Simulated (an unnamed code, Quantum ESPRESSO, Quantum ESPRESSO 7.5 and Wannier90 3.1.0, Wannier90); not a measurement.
# Ballistic channels from Wannier functions: zigzag graphene ribbon, 2 chains, no spin

Wanted: localised orbitals and the quantum conductance of this wire: zigzag graphene ribbon, 2 chains, no spin.

Calculated with Quantum ESPRESSO 7.5 and Wannier90 3.1.0; plane-wave DFT, PBE, GBRV ultrasoft pseudopotentials (cross-check by the unnamed code with PAW datasets).

## (1) Set-up

The cell holds 6 atoms: 2 H and 4 C. Its edges and angles: a = 13.020 Å, b = 9.000 Å, c = 2.460 Å, α = 90.0°, β = 90.0°, γ = 90.0°. It derives from C. Vacuum lies along a and b. The structure's axis is c.

## (2) Self-consistent run

scf.in reads:

```
&control
  prefix = 'scf'
  outdir = './out'
  pseudo_dir = './pseudo'
  calculation = 'scf'
  tprnfor = .true.
/
&system
  ibrav = 0
  nat = 6
  ntyp = 2
  ecutwfc = 34
  ecutrho = 170
  occupations = 'smearing'
  smearing = 'mv'
  degauss = 0.005
/
&electrons
  conv_thr = 1e-07
  mixing_beta = 0.4
  electron_maxstep = 120
  mixing_mode = 'local-TF'
/
ATOMIC_SPECIES
  H   1.0080  h_pbe_v1.4.uspp.F.UPF
  C   12.0110  c_pbe_v1.2.uspp.F.UPF
CELL_PARAMETERS angstrom
  13.02000000000000 0.00000000000000 0.00000000000000
  0.00000000000000 9.00000000000000 0.00000000000000
  0.00000000000000 0.00000000000000 2.45951214674781
ATOMIC_POSITIONS crystal
  H   -0.192780338000 0.000000000000 0.000000000000
  C   -0.109062980000 0.000000000000 0.000000000000
  C   0.109062980000 0.000000000000 0.000000000000
  H   0.192780338000 0.000000000000 0.000000000000
  C   -0.054531490000 0.000000000000 0.499999970200
  C   0.054531490000 0.000000000000 0.499999970200
K_POINTS automatic
  1 1 28 0 0 0
```

On the command line:

```bash
$ OMP_NUM_THREADS=1 mpirun -n 2 pw.x -nk 2 -in scf.in > scf.out
```

Output:

```text
Program PWSCF v.7.5 starts
[citation notice left out]

     Parallel version (MPI & OpenMP), running on       2 processor cores
     Number of MPI processes:                 2
     Threads/MPI process:                     1

     MPI processes distributed on     1 nodes
[...]
Current dimensions of program PWSCF are:
     Max number of different atomic species (ntypx) = 10
     Max number of k-points (npk) =  40000
     Max angular momentum in pseudopotentials (lmaxx) =  4
     Message from routine setup:
     using ibrav=0 with symmetry is DISCOURAGED, use correct ibrav instead

     K-points division:     npool     =       2
     Subspace diagonalization in iterative solution of the eigenvalue problem:
     a serial algorithm will be used

     G-vector sticks info
     --------------------
     sticks:   dense  smooth     PW     G-vecs:    dense   smooth      PW
     Sum        5669    4533   1405                72895    52149    9041

     Using Slab Decomposition

     bravais-lattice index     =            0
     lattice parameter (alat)  =      24.6042  a.u.
     unit-cell volume          =    1944.9080 (a.u.)^3
     number of atoms/cell      =            6
     number of atomic types    =            2
     number of electrons       =        18.00
     number of Kohn-Sham states=           13
     kinetic-energy cutoff     =      34.0000  Ry
     charge density cutoff     =     170.0000  Ry
     scf convergence threshold =      1.0E-07
     mixing beta               =       0.4000
     number of iterations used =            8  local-TF  mixing
     Exchange-correlation= SLA  PW   PBE  PBE
                           (   1   4   3   4   0   0   0)

     celldm(1)=  24.604234  celldm(2)=   0.000000  celldm(3)=   0.000000
     celldm(4)=   0.000000  celldm(5)=   0.000000  celldm(6)=   0.000000

     crystal axes: (cart. coord. in units of alat)
               a(1) = (   1.000000   0.000000   0.000000 )
               a(2) = (   0.000000   0.691244   0.000000 )
               a(3) = (   0.000000   0.000000   0.188903 )

     reciprocal axes: (cart. coord. in units 2 pi/alat)
               b(1) = (  1.000000  0.000000  0.000000 )
               b(2) = (  0.000000  1.446667  0.000000 )
               b(3) = (  0.000000  0.000000  5.293733 )

     PseudoPot. # 1 for H  read from file:
     ./pseudo/h_pbe_v1.4.uspp.F.UPF
     Pseudo is Ultrasoft, Zval =  1.0
     Generated by new atomic code, or converted to UPF format
     Using radial grid of  615 points,  2 beta functions with:
                l(1) =   0
                l(2) =   0
     Q(r) pseudized with  8 coefficients,  rinner =    0.700

     PseudoPot. # 2 for C  read from file:
     ./pseudo/c_pbe_v1.2.uspp.F.UPF
     Pseudo is Ultrasoft + core correction, Zval =  4.0
     Generated by new atomic code, or converted to UPF format
     Using radial grid of  721 points,  4 beta functions with:
                l(1) =   0
                l(2) =   0
                l(3) =   1
                l(4) =   1
     Q(r) pseudized with  8 coefficients,  rinner =    1.100   1.100   1.100

     atomic species   valence    mass     pseudopotential
     H                 1.00     1.00800     H ( 1.00)
     C                 4.00    12.01100     C ( 1.00)

      8 Sym. Ops., with inversion, found

   Cartesian axes

     site n.     atom                  positions (alat units)
         1        H      tau(   1) = (  -0.1927803   0.0000000   0.0000000  )
         2        C      tau(   2) = (  -0.1090630   0.0000000   0.0000000  )
         3        C      tau(   3) = (   0.1090630   0.0000000   0.0000000  )
         4        H      tau(   4) = (   0.1927803   0.0000000   0.0000000  )
         5        C      tau(   5) = (  -0.0545315   0.0000000   0.0944513  )
         6        C      tau(   6) = (   0.0545315   0.0000000   0.0944513  )

     number of k points=    15  Marzari-Vanderbilt smearing, width (Ry)=  0.0050
                       cart. coord. in units 2pi/alat
        k(    1) = (   0.0000000   0.0000000   0.0000000), wk =   0.0714286
        k(    2) = (   0.0000000   0.0000000   0.1890619), wk =   0.1428571
        k(    3) = (   0.0000000   0.0000000   0.3781238), wk =   0.1428571
        k(    4) = (   0.0000000   0.0000000   0.5671857), wk =   0.1428571
        k(    5) = (   0.0000000   0.0000000   0.7562475), wk =   0.1428571
        k(    6) = (   0.0000000   0.0000000   0.9453094), wk =   0.1428571
        k(    7) = (   0.0000000   0.0000000   1.1343713), wk =   0.1428571
        k(    8) = (   0.0000000   0.0000000   1.3234332), wk =   0.1428571
        k(    9) = (   0.0000000   0.0000000   1.5124951), wk =   0.1428571
        k(   10) = (   0.0000000   0.0000000   1.7015570), wk =   0.1428571
[...]
k(   15) = (   0.0000000   0.0000000  -2.6468664), wk =   0.0714286

     Dense  grid:    72895 G-vectors     FFT dimensions: ( 108,  72,  20)

     Smooth grid:    52149 G-vectors     FFT dimensions: (  96,  64,  18)

     Estimated max dynamical RAM per process >      89.73 MB

     Estimated total dynamical RAM >     161.66 MB

     Initial potential from superposition of free atoms

     starting charge      17.9998, renormalised to      18.0000

     negative rho (up, down):  2.767E-05 0.000E+00
     Starting wfcs are   18 randomized atomic wfcs

     total cpu time spent up to now is        0.6 secs

     per-process dynamical memory:    51.4 Mb

     Self-consistent Calculation

     iteration #  1     ecut=    34.00 Ry     beta= 0.40
     Davidson diagonalization with overlap
     ethr =  1.00E-02,  avg # of iterations =  3.3

     total cpu time spent up to now is        1.7 secs

     total energy              =     -48.41677958 Ry
     estimated scf accuracy    <       0.61980278 Ry

     iteration #  2     ecut=    34.00 Ry     beta= 0.40
[...]
Minimization algorithm failed to find Fermi energy: reverting to bisection
     Possible cause: smearing is larger than the electronic band-gap.

[...]
total energy              =     -48.22717911 Ry
     estimated scf accuracy    <       0.37269092 Ry

     iteration #  3     ecut=    34.00 Ry     beta= 0.40
[...]
total energy              =     -48.28045380 Ry
     estimated scf accuracy    <       0.04474318 Ry

     iteration #  4     ecut=    34.00 Ry     beta= 0.40
[...]
total energy              =     -48.26488255 Ry
     estimated scf accuracy    <       0.04505950 Ry

     iteration #  5     ecut=    34.00 Ry     beta= 0.40
[...]
negative rho (up, down):  2.177E-05 0.000E+00

[...]
total energy              =     -48.26584640 Ry
     estimated scf accuracy    <       0.01028733 Ry

     iteration #  6     ecut=    34.00 Ry     beta= 0.40
[...]
negative rho (up, down):  1.766E-03 0.000E+00

[...]
total energy              =     -48.26606359 Ry
     estimated scf accuracy    <       0.00396823 Ry

     iteration #  7     ecut=    34.00 Ry     beta= 0.40
[...]
negative rho (up, down):  1.628E-02 0.000E+00

[...]
total energy              =     -48.26598359 Ry
     estimated scf accuracy    <       0.00286788 Ry

     iteration #  8     ecut=    34.00 Ry     beta= 0.40
[...]
negative rho (up, down):  1.351E-02 0.000E+00

[...]
total energy              =     -48.26662687 Ry
     estimated scf accuracy    <       0.00114093 Ry

     iteration #  9     ecut=    34.00 Ry     beta= 0.40
[...]
negative rho (up, down):  3.898E-03 0.000E+00

[...]
total energy              =     -48.26640228 Ry
     estimated scf accuracy    <       0.00032724 Ry

     iteration # 10     ecut=    34.00 Ry     beta= 0.40
[...]
negative rho (up, down):  3.702E-03 0.000E+00

[...]
total energy              =     -48.26640889 Ry
     estimated scf accuracy    <       0.00011088 Ry

     iteration # 11     ecut=    34.00 Ry     beta= 0.40
[...]
negative rho (up, down):  1.900E-03 0.000E+00

[...]
total energy              =     -48.26637929 Ry
     estimated scf accuracy    <       0.00005022 Ry

     iteration # 12     ecut=    34.00 Ry     beta= 0.40
[...]
negative rho (up, down):  1.766E-03 0.000E+00

[...]
total energy              =     -48.26641187 Ry
     estimated scf accuracy    <       0.00000072 Ry

     iteration # 13     ecut=    34.00 Ry     beta= 0.40
[...]
negative rho (up, down):  1.778E-03 0.000E+00

[...]
total energy              =     -48.26641415 Ry
     estimated scf accuracy    <       0.00000035 Ry

     iteration # 14     ecut=    34.00 Ry     beta= 0.40
[...]
negative rho (up, down):  1.652E-03 0.000E+00

[...]
total energy              =     -48.26640669 Ry
     estimated scf accuracy    <       0.00000073 Ry

     iteration # 15     ecut=    34.00 Ry     beta= 0.40
[...]
negative rho (up, down):  4.121E-04 0.000E+00

[...]
End of self-consistent calculation

          k = 0.0000 0.0000 0.0000 (  6519 PWs)   bands (ev):

   -20.8296 -18.2575 -13.8020  -9.8266  -8.8786  -7.7917  -6.6736  -6.3364
    -6.0454   0.5517   0.7104   1.0814   1.3824

          k = 0.0000 0.0000 0.1891 (  6531 PWs)   bands (ev):

   -20.8072 -18.2361 -13.7835  -9.8157  -8.8516  -7.8973  -6.6812  -6.3091
    -6.1415   0.5796   0.7156   1.1107   1.4127

          k = 0.0000 0.0000 0.3781 (  6527 PWs)   bands (ev):

   -20.7399 -18.1720 -13.7286  -9.7837  -8.7708  -8.1970  -6.7092  -6.4173
    -6.2272   0.6630   0.7280   1.1980   1.5033

          k = 0.0000 0.0000 0.5672 (  6513 PWs)   bands (ev):

   -20.6278 -18.0653 -13.6389  -9.7339  -8.6514  -8.6364  -6.8397  -6.7666
    -6.0909   0.7366   0.8007   1.3423   1.6537

          k = 0.0000 0.0000 0.7562 (  6531 PWs)   bands (ev):

   -20.4712 -17.9162 -13.5182  -9.6732  -9.2150  -8.4492  -7.3653  -6.8601
    -5.9010   0.7228   0.9908   1.5420   1.8632

          k = 0.0000 0.0000 0.9453 (  6517 PWs)   bands (ev):

   -20.2703 -17.7248 -13.3739  -9.8431  -9.6193  -8.2100  -7.9429  -6.9946
    -5.6580   0.6612   1.2306   1.7952   2.1309

[...]
the Fermi energy is    -2.3922 ev

     WARNING: integrated charge=    18.00424533, expected=    18.00000000

!    total energy              =     -48.26640651 Ry
     estimated scf accuracy    <       0.00000002 Ry
     smearing contrib. (-TS)   =       0.00001858 Ry
     internal energy E=F+TS    =     -48.26642509 Ry

     The total energy is F=E-TS. E is the sum of the following terms:
     one-electron contribution =    -210.99113230 Ry
     hartree contribution      =     108.26506402 Ry
     xc contribution           =     -15.86187614 Ry
     ewald contribution        =      70.32151933 Ry

     convergence has been achieved in  15 iterations

     negative rho (up, down):  4.121E-04 0.000E+00

     Forces acting on atoms (cartesian axes, Ry/au):

     atom    1 type  1   force =    -0.00553351   -0.00000000   -0.00000000
     atom    2 type  2   force =     0.04968025    0.00000000   -0.00000000
     atom    3 type  2   force =    -0.04968025    0.00000000   -0.00000000
     atom    4 type  1   force =     0.00553351    0.00000000   -0.00000000
     atom    5 type  2   force =    -0.08717045    0.00000000   -0.00000000
     atom    6 type  2   force =     0.08717045   -0.00000000   -0.00000000

     Total force =     0.142109     Total SCF correction =     0.000201

[...]
=------------------------------------------------------------------------------=
   JOB DONE.
=------------------------------------------------------------------------------=
```

The job ended after 17 s (2 MPI ranks of Arm Neoverse V2, shared host; peak memory 0.23 GiB; 33 s of CPU time).

Read from the output:

```
free energy  : -656.6979 eV
Fermi energy : -2.392 eV
```

The program's own clock; routines nest. Time by routine:

```tsv
routine	wall time (s)	calls
PWSCF	16.08	1
electrons	15.32	1
c_bands	9.71	15
cegterg	9.33	120
h_psi	7.48	573
fftw	6.82	10644
vloc_psi	6.49	573
mix_rho	3.01	15
sum_band	1.69	15
ffts	1.57	1513
v_of_rho	0.67	16
calbec	0.65	725
init_run	0.53	1
add_vuspsi	0.49	573
```

The run needed 15 iterations to bring the estimated error under 1e-07 Ry; the largest force on any atom, held or free, is 2.24 eV/Å.

## (3) Full uniform mesh without symmetry

Wannier90 needs the states on a whole uniform mesh, listed point by point, without symmetry.

nscf.in, as its differences from the input of step 2:

```diff
@@ -1,7 +1,6 @@
 &control
-  prefix = 'scf'
+  prefix = 'nscf'
   outdir = './out'
   pseudo_dir = './pseudo'
-  calculation = 'scf'
-  tprnfor = .true.
+  calculation = 'nscf'
 /
@@ -16,5 +15,8 @@
   degauss = 0.005
+  nosym = .true.
+  noinv = .true.
+  nbnd = 19
 /
 &electrons
-  conv_thr = 1e-07
+  conv_thr = 1e-09
   mixing_beta = 0.4
@@ -22,2 +24,3 @@
   mixing_mode = 'local-TF'
+  diago_full_acc = .true.
 /
@@ -37,3 +40,17 @@
   C   0.054531490000 0.000000000000 0.499999970200
-K_POINTS automatic
-  1 1 28 0 0 0
+K_POINTS crystal
+14
+  0.0000000000 0.0000000000 0.0000000000 0.0714285714
+  0.0000000000 0.0000000000 0.0714285714 0.0714285714
+  0.0000000000 0.0000000000 0.1428571429 0.0714285714
+  0.0000000000 0.0000000000 0.2142857143 0.0714285714
+  0.0000000000 0.0000000000 0.2857142857 0.0714285714
+  0.0000000000 0.0000000000 0.3571428571 0.0714285714
+  0.0000000000 0.0000000000 0.4285714286 0.0714285714
+  0.0000000000 0.0000000000 0.5000000000 0.0714285714
+  0.0000000000 0.0000000000 0.5714285714 0.0714285714
+  0.0000000000 0.0000000000 0.6428571429 0.0714285714
+  0.0000000000 0.0000000000 0.7142857143 0.0714285714
+  0.0000000000 0.0000000000 0.7857142857 0.0714285714
+  0.0000000000 0.0000000000 0.8571428571 0.0714285714
+  0.0000000000 0.0000000000 0.9285714286 0.0714285714
```

On the command line:

```bash
$ cp -r out/scf.save out/nscf.save
$ cp out/scf.xml out/nscf.xml
$ OMP_NUM_THREADS=1 mpirun -n 2 pw.x -nk 1 -in nscf.in > nscf.out
```

Output:

```text
[banner, memory and clock lines left out]
Program PWSCF v.7.5 starts
[citation notice left out]

[...]
bravais-lattice index     =            0
     lattice parameter (alat)  =      24.6042  a.u.
     unit-cell volume          =    1944.9080 (a.u.)^3
     number of atoms/cell      =            6
     number of atomic types    =            2
     number of electrons       =        18.00
     number of Kohn-Sham states=           19
     kinetic-energy cutoff     =      34.0000  Ry
     charge density cutoff     =     170.0000  Ry
     Exchange-correlation= SLA  PW   PBE  PBE
                           (   1   4   3   4   0   0   0)

[...]
PseudoPot. # 1 for H  read from file:
     ./pseudo/h_pbe_v1.4.uspp.F.UPF
     Pseudo is Ultrasoft, Zval =  1.0
     Generated by new atomic code, or converted to UPF format
     Using radial grid of  615 points,  2 beta functions with:
                l(1) =   0
                l(2) =   0
     Q(r) pseudized with  8 coefficients,  rinner =    0.700

     PseudoPot. # 2 for C  read from file:
     ./pseudo/c_pbe_v1.2.uspp.F.UPF
     Pseudo is Ultrasoft + core correction, Zval =  4.0
     Generated by new atomic code, or converted to UPF format
     Using radial grid of  721 points,  4 beta functions with:
                l(1) =   0
                l(2) =   0
                l(3) =   1
                l(4) =   1
     Q(r) pseudized with  8 coefficients,  rinner =    1.100   1.100   1.100

     atomic species   valence    mass     pseudopotential
     H                 1.00     1.00800     H ( 1.00)
     C                 4.00    12.01100     C ( 1.00)

     No symmetry found

[...]
number of k points=    14  Marzari-Vanderbilt smearing, width (Ry)=  0.0050
[...]
Dense  grid:    72895 G-vectors     FFT dimensions: ( 108,  72,  20)

     Smooth grid:    52149 G-vectors     FFT dimensions: (  96,  64,  18)

     The potential is recalculated from file :
     ./out/nscf.save/charge-density

     negative rho (up, down):  4.121E-04 0.000E+00
     Starting wfcs are   18 randomized atomic wfcs +    1 random wfcs

     Band Structure Calculation
     Davidson diagonalization with overlap

     ethr =  5.56E-12,  avg # of iterations = 61.9

     End of band structure calculation

          k = 0.0000 0.0000 0.0000 (  6519 PWs)   bands (ev):

   -20.8294 -18.2576 -13.8021  -9.8271  -8.8785  -7.7916  -6.6737  -6.3367
    -6.0455   0.5657   0.7074   1.0719   1.3822   2.5715   2.5894   2.6735
     2.7207   3.5064   3.7603

          k = 0.0000 0.0000 0.3781 (  6527 PWs)   bands (ev):

   -20.7396 -18.1722 -13.7287  -9.7842  -8.7707  -8.1969  -6.7094  -6.4174
    -6.2275   0.6765   0.7254   1.1884   1.5024   2.6720   2.7089   2.7661
     2.8444   3.6305   3.8546

[...]
the Fermi energy is    -2.3945 ev
     (compare with:    -2.3922 eV, computed in scf)

[...]
```

Run time: 12 s. Hardware: 2 MPI ranks; peak memory 0.12 GiB; 23 s of CPU time.

This step gave:

- Fermi energy: -2.394 eV

The program's own clock; routines nest. Time by routine:

```tsv
routine	wall time (s)	calls
PWSCF	11.01	1
electrons	10.78	1
c_bands	10.78	1
cegterg	10.49	49
h_psi	7.34	930
vloc_psi	6.43	930
fftw	5.82	17252
h_psi:calbec	0.45	930
calbec	0.44	930
add_vuspsi	0.43	930
s_psi	0.41	930
cdiaghg	0.3	881
init_run	0.14	1
g_psi	0.1	867
```

(Continued in part 2 of 5.)

[Logs are printed without paths, hosts, clocks, repeated set-up lines and the standing remarks that a program may print on its own settings, such as how far it seeks lower states.]

[Hosts, paths, dates, database ids (printed as entryN), source tags and the programs' standing remarks are cut or masked in the printed files.]

[Maps of the electrostatic potential energy from the unnamed code leave out the sawtooth potential of an applied field or a dipole correction, so their vacuum need not be flat; planar profiles and work functions include it.]
